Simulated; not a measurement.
Space group Fm-3m (No. 225); a = b = c = 5.3865 Å, α = β = γ = 90.00°

| atom | site | symmetry | x | y | z |
|---|---|---|---|---|---|
| Fe | 4a | m-3m | 0.0000 | 0.0000 | 0.0000 |
| Si | 8c | -43m | 0.2500 | 0.2500 | 0.2500 |

Generate every atomic position in the conventional cell.

12 atoms, in fractional coordinates:

```tsv
atom	x	y	z
Fe	0.0000	0.0000	0.0000
Fe	0.0000	0.5000	0.5000
Fe	0.5000	0.0000	0.5000
Fe	0.5000	0.5000	0.0000
Si	0.2500	0.2500	0.2500
Si	0.2500	0.2500	0.7500
Si	0.2500	0.7500	0.2500
Si	0.2500	0.7500	0.7500
Si	0.7500	0.2500	0.2500
Si	0.7500	0.2500	0.7500
Si	0.7500	0.7500	0.2500
Si	0.7500	0.7500	0.7500
```

Cell and atoms are relaxed ones (PBE, not spin-polarised, no dispersion term). This is a model phase: the elements were set into a structure type, and it need not exist. By spglib and pymatgen, symprec 0.01 Å.
